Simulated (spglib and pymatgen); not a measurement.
Ca2VBiO6: one structure

```cif
data_Bi4Ca8O24V4
_chemical_formula_sum 'Ca8 V4 Bi4 O24'
_space_group_name_H-M_alt 'Cmc21'
_space_group_IT_number 36
_space_group_name_Hall 'C 2c -2'
_cell_length_a 9.01864
_cell_length_b 12.07600
_cell_length_c 5.60718
_cell_angle_alpha 90.000
_cell_angle_beta 90.000
_cell_angle_gamma 90.000
loop_
_atom_site_label
_atom_site_type_symbol
_atom_site_symmetry_multiplicity
_atom_site_Wyckoff_symbol
_atom_site_fract_x
_atom_site_fract_y
_atom_site_fract_z
_atom_site_occupancy
Ca1 Ca 8 b 0.19769 0.10691 0.24154 1
V1 V 4 a 0.00000 0.18414 0.69537 1
Bi1 Bi 4 a 0.00000 0.41043 0.25696 1
O1 O 8 b 0.34652 0.00481 0.49566 1
O2 O 4 a 0.00000 0.18387 0.00815 1
O3 O 8 b 0.34397 0.25167 0.07438 1
O4 O 4 a 0.00000 0.05303 0.56438 1
```

**Question.** Treat the ions as point charges Ca +2, V +5, Bi +3, O -2: what are the Madelung potentials and the lattice sum per formula unit?

**Answer.** Ewald energy -360.33 eV per Ca2VBiO6 (-34767 kJ/mol). Potentials: Ca (8b) -22.24 V, V (4a) -51.52 V, Bi (4a) -29.61 V, O (8b at 0.347, 0.005, 0.496) 19.43 V, O (4a at 0.000, 0.184, 0.008) 26.33 V, O (8b at 0.344, 0.252, 0.074) 26.35 V, O (4a at 0.000, 0.053, 0.564) 24.78 V (zero of potential: the cell average). This is the point-charge term alone, without repulsion, polarisation or covalency.

Coordinates from mp-554381 of the Materials Project (computed, not measured). By spglib and pymatgen, symprec 0.01 Å.
